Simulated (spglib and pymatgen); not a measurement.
Space group P6₃mc (No. 186); a = b = 3.9249 Å, c = 6.3572 Å, α = β = 90.00°, γ = 120.00°

| atom | site | symmetry | x | y | z |
|---|---|---|---|---|---|
| Li | 2b | 3m. | 0.3333 | 0.6667 | 0.3760 |
| Cl | 2b | 3m. | 0.6667 | 0.3333 | 0.4990 |

Task: Expand the sites to the full conventional cell.

Result: 4 atoms, in fractional coordinates:

| atom | x | y | z |
|---|---|---|---|
| Li | 0.3333 | 0.6667 | 0.3760 |
| Li | 0.6667 | 0.3333 | 0.8760 |
| Cl | 0.3333 | 0.6667 | 0.9990 |
| Cl | 0.6667 | 0.3333 | 0.4990 |

Structure: Materials Project mp-1185319, relaxed with DFT. Worked out with spglib and pymatgen to 0.01 Å.
